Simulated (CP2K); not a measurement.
Band structure of Hg (P1, 3 atoms in the cell).

```
Hg
1.0
    5.46670     0.00000     0.00000
   -2.73335     4.73430     0.00000
    0.00000     0.00000     3.18522
Hg
3
Direct
  0.30303   0.65895   0.48289
  0.67809   0.34067   0.49745
  0.01889   0.00038   0.01966
```

Level of theory: CP2K with LDA (Pade form), GPW, DZVP-MOLOPT-SR-GTH basis, GTH-PADE potentials (GTH_POTENTIALS).

Settings: CUTOFF = 500 Ry; REL_CUTOFF = 60 Ry; SMEAR/METHOD = FERMI_DIRAC; ELECTRONIC_TEMPERATURE = 1160.45 K; KPOINTS/SCHEME = MONKHORST-PACK 5 5 7; XC_FUNCTIONAL = PADE; Hg/BASIS_SET = DZVP-MOLOPT-SR-GTH-q12; Hg/POTENTIAL = GTH-PADE-q12; METHOD = GPW; EPS_DEFAULT = 1e-10; EXTRAPOLATION = USE_GUESS; NGRIDS = 5; SCF_GUESS = ATOMIC; EPS_SCF = 1e-07.

The starting cell comes from a database of computed structures (which also holds hypothetical and non-ambient phases and stackings), without a prior relaxation at this level. Its atoms were displaced at random from the sites of space group no. 191. Spin-orbit coupling is off. Values carry the incompleteness of an atom-centred basis.

Levels in eV from the Fermi level, bands 15 to 20:
```json
[
 {"point": "Γ", "15": "-5.42", "16": "-5.41", "17": "-1.24", "18": "-0.91", "19": "1.55", "20": "1.69"},
 {"point": "M", "15": "-5.39", "16": "-5.37", "17": "-4.82", "18": "-1.68", "19": "-0.81", "20": "5.66"},
 {"point": "K", "15": "-5.47", "16": "-5.07", "17": "-4.68", "18": "-4.28", "19": "3.38", "20": "3.54"},
 {"point": "A", "15": "-5.17", "16": "-2.97", "17": "-2.45", "18": "2.33", "19": "3.12", "20": "3.39"},
 {"point": "L", "15": "-5.25", "16": "-1.83", "17": "-1.33", "18": "-0.98", "19": "0.16", "20": "2.26"},
 {"point": "H", "15": "-5.23", "16": "-1.31", "17": "-0.92", "18": "-0.69", "19": "-0.04", "20": "0.58"}
]
```

Bands cross the Fermi level along this path, so the cell is metallic at this level.

Higher empty bands are left out: an atom-centred basis made for the valence describes them poorly.
